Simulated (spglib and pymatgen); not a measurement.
Space group P6/mmm (No. 191); a = b = 5.062 Å, c = 8.165 Å, α = β = 90.00°, γ = 120.00°

| atom | site | symmetry | x | y | z |
|---|---|---|---|---|---|
| Zr | 1a | 6/mmm | 0.0000 | 0.0000 | 0.0000 |
| Fe | 6i | 2mm | 0.5000 | 0.5000 | 0.2496 |
| Ge | 2c | -6m2 | 0.3333 | 0.6667 | 0.0000 |
| Ge | 2e | 6mm | 0.0000 | 0.0000 | 0.3430 |
| Ge | 2d | -6m2 | 0.3333 | 0.6667 | 0.5000 |

**Question.** List the strongest reflections for Cu Kα radiation (λ = 1.54184 Å).

**Answer.** Simulated powder pattern, Cu Kα, λ = 1.54184 Å (kinematic, ideal powder, no thermal factors, no anomalous dispersion; the 30 strongest lines at most, above 1 %, up to 2θ = 90°):

```json
[
 {"2θ (°)": "20.26", "d (Å)": "4.384", "I/Imax (%)": "1.3", "hkl": "(1 0 -1 0)"},
 {"2θ (°)": "32.91", "d (Å)": "2.722", "I/Imax (%)": "9.1", "hkl": "(0003)"},
 {"2θ (°)": "35.47", "d (Å)": "2.531", "I/Imax (%)": "71", "hkl": "(1 1 -2 0)"},
 {"2θ (°)": "38.95", "d (Å)": "2.312", "I/Imax (%)": "35", "hkl": "(1 0 -1 3)"},
 {"2θ (°)": "41.18", "d (Å)": "2.192", "I/Imax (%)": "51", "hkl": "(2 0 -2 0)"},
 {"2θ (°)": "42.00", "d (Å)": "2.151", "I/Imax (%)": "100", "hkl": "(1 1 -2 2)"},
 {"2θ (°)": "44.38", "d (Å)": "2.041", "I/Imax (%)": "28", "hkl": "(0004)"},
 {"2θ (°)": "47.06", "d (Å)": "1.931", "I/Imax (%)": "76", "hkl": "(2 0 -2 2)"},
 {"2θ (°)": "49.16", "d (Å)": "1.853", "I/Imax (%)": "18", "hkl": "(1 1 -2 3)"},
 {"2θ (°)": "49.24", "d (Å)": "1.851", "I/Imax (%)": "24", "hkl": "(1 0 -1 4)"},
 {"2θ (°)": "53.69", "d (Å)": "1.707", "I/Imax (%)": "13", "hkl": "(2 0 -2 3)"},
 {"2θ (°)": "58.05", "d (Å)": "1.589", "I/Imax (%)": "5.7", "hkl": "(1 1 -2 4)"},
 {"2θ (°)": "62.14", "d (Å)": "1.494", "I/Imax (%)": "4.5", "hkl": "(2 0 -2 4)"},
 {"2θ (°)": "63.68", "d (Å)": "1.461", "I/Imax (%)": "13", "hkl": "(3 0 -3 0)"},
 {"2θ (°)": "66.01", "d (Å)": "1.415", "I/Imax (%)": "15", "hkl": "(2 1 -3 3)"},
 {"2θ (°)": "68.16", "d (Å)": "1.376", "I/Imax (%)": "22", "hkl": "(3 0 -3 2)"},
 {"2θ (°)": "72.76", "d (Å)": "1.300", "I/Imax (%)": "3.5", "hkl": "(1 0 -1 6)"},
 {"2θ (°)": "73.57", "d (Å)": "1.287", "I/Imax (%)": "5.3", "hkl": "(3 0 -3 3)"},
 {"2θ (°)": "73.63", "d (Å)": "1.286", "I/Imax (%)": "13", "hkl": "(2 1 -3 4)"},
 {"2θ (°)": "75.06", "d (Å)": "1.265", "I/Imax (%)": "32", "hkl": "(2 2 -4 0)"},
 {"2θ (°)": "80.06", "d (Å)": "1.199", "I/Imax (%)": "30", "hkl": "(1 1 -2 6)"},
 {"2θ (°)": "80.90", "d (Å)": "1.188", "I/Imax (%)": "2.3", "hkl": "(3 0 -3 4)"},
 {"2θ (°)": "83.64", "d (Å)": "1.156", "I/Imax (%)": "3.7", "hkl": "(2 0 -2 6)"},
 {"2θ (°)": "84.41", "d (Å)": "1.148", "I/Imax (%)": "3.6", "hkl": "(2 2 -4 3)"},
 {"2θ (°)": "87.97", "d (Å)": "1.110", "I/Imax (%)": "6.7", "hkl": "(3 1 -4 3)"},
 {"2θ (°)": "89.40", "d (Å)": "1.096", "I/Imax (%)": "4.8", "hkl": "(4 0 -4 0)"}
]
```

The structure is the DFT-relaxed one (GGA, GGA+U or r2SCAN) of Materials Project entry mp-981356. (spglib and pymatgen; tolerance 0.01 Å.)
